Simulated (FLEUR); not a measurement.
# A short convergence ladder for W (Im-3m, 1 atom in the cell)

```
W
1.0
   -1.57210     1.57210     1.57210
    1.57210    -1.57210     1.57210
    1.57210     1.57210    -1.57210
W
1
Direct
  0.00000   0.00000   0.00000
```

Base method: PBE, all-electron FLAPW (FLEUR), scalar-relativistic valence run with FLEUR.

Base settings: Kmax = 4.3 1/bohr; GmaxXC = 17.2 1/bohr; xcFunctional = pbe; jspins = 1; l_soc = F; mode = hist; fermiSmearingEnergy = 0.00367493 Htr; mesh (inpgen div1-3) = 5 5 5; inpgen gamma flag = false; Gmax = 17.2 1/bohr.

**The density cutoff**

Moved along: GmaxXC.

The mesh stays at the base's, so the ladder's end is converged at best in this setting alone.

| Gmax | free energy less the last step's (meV/atom) |
|---|---|
| 8.6 1/bohr | 0.76 |
| 9.6 1/bohr | -0.11 |
| 10.5 1/bohr | 0.10 |
| 12.2 1/bohr | -0.03 |
| 13.6 1/bohr | -0.01 |
| 14.9 1/bohr | -0.01 |
| 17.2 1/bohr | 0.00 |

Coarsest Gmax that holds the free energy within 0.5 meV/atom of the last step, with all finer ones: 9.6 1/bohr; the step before is off by 0.76 meV/atom.

On the base run: the starting cell has typed, rounded lattice constants, without a prior relaxation at this level. Its lattice was rescaled by up to half a per cent. Spin polarisation is off. Values depend on the basis (sphere radii, cutoffs, local orbitals), which need not be converged.
